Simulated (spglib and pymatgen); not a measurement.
This cell was written in a non-standard basis with a shifted origin.

```
Cs
1.0
   -5.47713     9.90288     0.00000
    5.47713     0.00000     9.20709
   -5.47713     9.90288    -9.20709
Cs
4
Direct
  0.90031   0.24098   0.00361
  0.42957   0.21172   0.97435
  0.40031   0.52700   0.78963
  0.92957   0.49774   0.76037
```

Problem. Reduce this cell to its standard setting and name the space group.

Solution. Orthorhombic, point group mmm, Pearson symbol oP4; the primitive cell holds 4 atoms. Sites, in one of the equivalent choices of origin:

Space group Pbcm (No. 57); a = 5.4771 Å, b = 9.9029 Å, c = 9.2071 Å, α = β = γ = 90.00°

| atom | site | symmetry | x | y | z |
|---|---|---|---|---|---|
| Cs | 4d | ..m | 0.2646 | 0.3930 | 0.2500 |

The structure is the DFT-relaxed one (GGA, GGA+U or r2SCAN) of Materials Project entry mp-1012110. Analysis: spglib and pymatgen, 0.01 Å.
